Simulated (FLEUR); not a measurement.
# A self-consistent single point of MnTlCl3 (P1, 5 atoms in the cell) with FLEUR

Computed with LDA (Perdew-Zunger), all-electron FLAPW (FLEUR), scalar-relativistic valence in FLEUR.

Input:

Input of the input generator:

```
MnTlCl3
&input film=f /
1.0000000000 0.0000000000 0.0000000000
0.0000000000 1.0000000000 0.0000000000
0.0000000000 0.0000000000 1.0000000000
9.5795319518
1.0 1.0 1.0

5
25 0.5001610000 0.5079440000 0.5070570000 : 4.00
81 -0.0058770000 -0.0083350000 -0.0006000000 : 0.00
17 0.0083180000 0.5123900000 0.5060010000 : 0.00
17 0.5208940000 -0.0149360000 0.4998440000 : 0.00
17 0.4765040000 0.5029360000 -0.0123020000 : 0.00

&comp jspins=2 /
&exco xctyp='pz' /
&kpt div1=3 div2=3 div3=3 /
&end /
```

```xml
<?xml version="1.0" encoding="UTF-8" standalone="no"?>
<fleurInput fleurInputVersion="0.39">
   <comment>
      MnTlCl3                                                                                             
   </comment>
   <calculationSetup>
      <cutoffs Kmax="3.9" Gmax="11.7" GmaxXC="11.7" numbands="0"/>
      <scfLoop itmax="60" minDistance="0.00001" maxIterBroyd="99" imix="Anderson" alpha="0.05" precondParam="0.0" spinf="2.0"/>
      <coreElectrons ctail="T" frcor="F" kcrel="0" coretail_lmax="0"/>
      <xcFunctional name="pz" relativisticCorrections="F"/>
      <magnetism jspins="2"/>
      <soc l_soc="F" theta="0.0" phi="0.0" spav="F"/>
      <expertModes spex="0" secvar="F"/>
      <geometryOptimization l_f="T" forcealpha="1.0" forcemix="BFGS" epsdisp="0.00001" epsforce="0.00001"/>
      <ldaU l_linMix="F" mixParam="0.05" spinf="1.0"/>
   </calculationSetup>
   <cell>
      <bzIntegration valenceElectrons="49.0" mode="hist" fermiSmearingEnergy="0.00073499">
         <kPointListSelection listName="default-1"/>
         <!-- k-points included here -->
         <xi:include xmlns:xi="http://www.w3.org/2001/XInclude" href="kpts.xml"> </xi:include>
      </bzIntegration>
      <!-- symmetry operations included here -->
      <xi:include xmlns:xi="http://www.w3.org/2001/XInclude" href="sym.xml"> </xi:include>
      <bulkLattice scale="1.0">
         <bravaisMatrix>
            <row-1>    9.5795319517999999     0.0000000000000000     0.0000000000000000</row-1>
            <row-2>    0.0000000000000000     9.5795319517999999     0.0000000000000000</row-2>
            <row-3>    0.0000000000000000     0.0000000000000000     9.5795319517999999</row-3>
         </bravaisMatrix>
      </bulkLattice>
   </cell>
   <atomSpecies>
      <species name="Manganese 4.000" element="Mn" atomicNumber="25">
         <mtSphere radius="2.59" gridPoints="893" logIncrement="0.014"/>
         <atomicCutoffs lmax="10" lnonsphr="8"/>
         <electronConfig flipSpins="F">
            <coreConfig>(1s1/2) (2s1/2) (2p1/2) (2p3/2)</coreConfig>
            <valenceConfig>(3s1/2) (3p1/2) (3p3/2) (4s1/2) (3d3/2) (3d5/2)</valenceConfig>
            <stateOccupation state="(3d3/2)" spinUp="1.5" spinDown="0.5"/>
            <stateOccupation state="(3d5/2)" spinUp="3.0" spinDown="0.0"/>
         </electronConfig>
         <energyParameters s="4" p="4" d="3" f="4"/>
         <lo type="SCLO" l="0" n="3" eDeriv="0"/>
         <lo type="SCLO" l="1" n="3" eDeriv="0"/>
      </species>
      <species name="Thallium (Tl)" element="Tl" atomicNumber="81">
         <mtSphere radius="2.68" gridPoints="925" logIncrement="0.015"/>
         <atomicCutoffs lmax="10" lnonsphr="8"/>
         <electronConfig flipSpins="F">
            <coreConfig>(1s1/2) (2s1/2) (2p1/2) (2p3/2) (3s1/2) (3p1/2) (3p3/2) (4s1/2) (3d3/2) (3d5/2) (4p1/2) (4p3/2) (5s1/2) (4d3/2) (4d5/2) (4f5/2) (4f7/2) (5p1/2) (5p3/2)</coreConfig>
            <valenceConfig>(6s1/2) (5d3/2) (5d5/2) (6p1/2) (6p3/2)</valenceConfig>
            <stateOccupation state="(6p1/2)" spinUp="0.1666666667" spinDown="0.1666666667"/>
            <stateOccupation state="(6p3/2)" spinUp="0.3333333333" spinDown="0.3333333333"/>
         </electronConfig>
         <energyParameters s="6" p="6" d="6" f="5"/>
         <lo type="SCLO" l="2" n="5" eDeriv="0"/>
      </species>
      <species name="Chlorine (Cl)" element="Cl" atomicNumber="17">
         <mtSphere radius="1.68" gridPoints="583" logIncrement="0.02"/>
         <atomicCutoffs lmax="6" lnonsphr="4"/>
         <electronConfig flipSpins="F">
            <coreConfig>(1s1/2) (2s1/2) (2p1/2) (2p3/2)</coreConfig>
            <valenceConfig>(3s1/2) (3p1/2) (3p3/2)</valenceConfig>
            <stateOccupation state="(3p1/2)" spinUp="0.8333333333" spinDown="0.8333333333"/>
            <stateOccupation state="(3p3/2)" spinUp="1.666666667" spinDown="1.666666667"/>
         </electronConfig>
         <energyParameters s="3" p="3" d="3" f="4"/>
      </species>
   </atomSpecies>
   <atomGroups>
      <atomGroup species="Manganese 4.000">
         <relPos label="                   1">-.4998390000 -.4920560000 -.4929430000</relPos>
         <force calculate="T" relaxXYZ="TTT"/>
      </atomGroup>
      <atomGroup species="Thallium (Tl)">
         <relPos label="                   2">-.0058770000 -.0083350000 -.0006000000</relPos>
         <force calculate="T" relaxXYZ="TTT"/>
      </atomGroup>
      <atomGroup species="Chlorine (Cl)">
         <relPos label="                   3">.0083180000 -.4876100000 -.4939990000</relPos>
         <force calculate="T" relaxXYZ="TTT"/>
      </atomGroup>
      <atomGroup species="Chlorine (Cl)">
         <relPos label="                   4">-.4791060000 -.0149360000 .4998440000</relPos>
         <force calculate="T" relaxXYZ="TTT"/>
      </atomGroup>
      <atomGroup species="Chlorine (Cl)">
         <relPos label="                   5">.4765040000 -.4970640000 -.0123020000</relPos>
         <force calculate="T" relaxXYZ="TTT"/>
      </atomGroup>
   </atomGroups>
   <output dos="F" band="F" slice="F">
      <checks vchk="F" cdinf="F"/>
      <bandDOS minEnergy="-.5*Htr" maxEnergy="0.5*Htr" sigma="0.015" storeEVData="T"/>
      <vacuumDOS vacdos="F" integ="F" star="F" nstars="0" locx1="0.0" locy1="0.0" locx2="0.0" locy2="0.0" nstm="0" tworkf="0.0"/>
      <unfoldingBand unfoldBand="F" supercellX="1" supercellY="1" supercellZ="1"/>
      <plotting iplot="0" polar="F">
         <plot TwoD="T" vec1="  1.0  0.0  0.0" vec2="  0.0  1.0  0.0" vec3="  0.0  0.0  1.0" zero="  0.0  0.0  0.0" file="plot"/>
      </plotting>
      <chargeDensitySlicing numkpt="0" minEigenval="0.0" maxEigenval="0.0" nnne="0" pallst="F"/>
      <specialOutput eonly="F"/>
      <magneticCircularDichroism mcd="F" energyLo="-10.0" energyUp="0.0"/>
   </output>
  <!-- We include the file relax.xml here to enable relaxations (see documentation) -->
  <xi:include xmlns:xi="http://www.w3.org/2001/XInclude" href="relax.xml"> <xi:fallback/> </xi:include>
</fleurInput>
```

The program printed (abridged):

```
      Welcome to FLEUR        (www.flapw.de)
      MaX-Release 8.1          (www.max-centre.eu)

 ========== k-point set info ==========
 Selected k-point list: default-1
 k-point list type: mesh
 3 x 3 x 3
 Number of k points: 14

 ------------Calculation Setup---------------------------
           1           2           7          14
 Number of basis functions:          945
 Iteration:     1   Distance:       6.67970894 me/bohr^3
 Iteration:     2   Distance:       6.32572337 me/bohr^3
 Iteration:     3   Distance:       2.80517251 me/bohr^3
 Iteration:     4   Distance:       1.32819961 me/bohr^3
 Iteration:     5   Distance:       1.02218715 me/bohr^3
 Iteration:     6   Distance:       0.45196404 me/bohr^3
   [... 9 lines left out ...]
 Iteration:    16   Distance:       0.00016646 me/bohr^3
 Iteration:    17   Distance:       0.00004174 me/bohr^3
 Iteration:    18   Distance:       0.00004373 me/bohr^3
 Iteration:    19   Distance:       0.00001330 me/bohr^3
 Iteration:    20   Distance:       0.00000498 me/bohr^3
 Reset of history
 Run finished successfully
 Stop message:
   Structural relaxation: new displacements generated

[file out, last iteration]
             iter=     21
          p o t e n t i a l   g e n e r a t o r
[...]
          integral of pseudo charge density inside the slab=        0.000000   0.000000
     coulomb potential in the interstitial region:
          density-coulomb potential integrals
          total density-coulomb potenti   -39370.5433596969
          density-effective potential integrals for spin  1
          density-effective potential integrals for spin  2
          total density-effective poten   -4.0035838358E+04
          charge density-energy density integrals
          total charge density-energy d   -5.0157934216E+02
 Updated energy parameters for spin:           1
  Atom    1 4s branch from -2.84 to  1.11 htr. ; e_l =  0.0254
  Atom    1 4p branch from -1.70 to  1.60 htr. ; e_l =  0.1657
  Atom    1 3d branch from -9.99 to  0.11 htr. ; e_l =  0.0270
  Atom    1 4f branch from -9.99 to  2.60 htr. ; e_l =  0.4834
  Atom    1 3s branch from-26.92 to -2.84 htr. ; e_l(l -2.8436
  Atom    1 3p branch from-22.78 to -1.70 htr. ; e_l(l -1.7085
  Atom    2 6s branch from -4.51 to  0.60 htr. ; e_l = -0.0885
  Atom    2 6p branch from -2.49 to  1.42 htr. ; e_l =  0.1662
  Atom    2 6d branch from -0.19 to  2.77 htr. ; e_l =  0.3684
  Atom    2 5f branch from -3.89 to  1.86 htr. ; e_l =  0.4950
  Atom    2 5d branch from-13.43 to -0.19 htr. ; e_l(l -0.2723
  Atom    3 3s branch from -8.88 to  1.05 htr. ; e_l = -0.5818
  Atom    3 3p branch from -6.68 to  1.70 htr. ; e_l = -0.2921
  Atom    3 3d branch from -9.99 to  2.32 htr. ; e_l = -0.0652
  Atom    3 4f branch from -9.99 to  6.05 htr. ; e_l =  0.0997
  Atom    4 3s branch from -8.89 to  1.05 htr. ; e_l = -0.5830
  Atom    4 3p branch from -6.68 to  1.70 htr. ; e_l = -0.2934
  Atom    4 3d branch from -9.99 to  2.32 htr. ; e_l = -0.0665
  Atom    4 4f branch from -9.99 to  6.05 htr. ; e_l =  0.0984
  Atom    5 3s branch from -8.89 to  1.05 htr. ; e_l = -0.5825
  Atom    5 3p branch from -6.68 to  1.70 htr. ; e_l = -0.2928
   [... lines left out ...]
          first approx. to ef    (T=0)  :   0.109868 htr   (energy of the highest occ. eigenvalue)
FERHIS:  Fermi-Energy by histogram:
          bandgap                     :   0.046502 htr
          charge neutrality (T=0)     :   0.000000    (zero if the highest occ. eigenvalue is "entirely" occupied)
 Direct bandgap for spin            1 :   0.11574283319467887       Htr
 Direct bandgap for spin            2 :   0.11809785145635052       Htr
   [... lines left out ...]
   0.0000150  -0.0000007      0.0001331   0.0001126      0.0000765  -0.0000268      0.0009827   0.0011012     -0.0015941   0.0000000     -0.0009827   0.0011012      0.0000765   0.0000268     -0.0001331   0.0001126      0.0000150   0.0000007
     t o t a l  e n e r g y
          sum of eigenvalues =            -13978.6059063993
          density-coulomb potential int   -39370.5433596969
          density-effective potential i   -40035.8383577769
          charge density-ex.-corr.energ     -501.5793421566
          el.-nucl. inter. diff. m.t.       1379.3502194682
          Madelung term for atom type:        -7.3411234738
          el.-nucl. inter. diff. m.t.      25607.3383910876
          Madelung term for atom type:       -34.0204084296
          el.-nucl. inter. diff. m.t.        537.6608074657
          Madelung term for atom type:       -14.8521131562
          el.-nucl. inter. diff. m.t.        537.6716345315
          Madelung term for atom type:       -14.8347641362
          el.-nucl. inter. diff. m.t.        537.6663276223
          Madelung term for atom type:       -14.8429580353
 ---->    total energy=                   -22815.1973180338 htr
 ---->    (input%tkb*entropy) TS=              0.0000000000 htr
 ---->    free energy=                    -22815.1973180338 htr
      extrapolation for T->0
 ---->    total electron energy=          -22815.1973180338 htr
SPIN-1 F
```

The run converged in 20 iterations. FLEUR gives forces in its relaxation mode, with a further iteration, so its stop message speaks of a relaxation.

The starting cell comes from a database of computed structures (which also holds hypothetical and non-ambient phases and stackings), without a prior relaxation at this level. Its atoms were displaced at random from the sites of space group no. 221. Spin-orbit coupling is off. With one magnetic atom in the cell only a parallel order is possible. Values depend on the basis (sphere radii, cutoffs, local orbitals), which need not be converged.

Cost on one core of a shared machine: roughly 10 min.
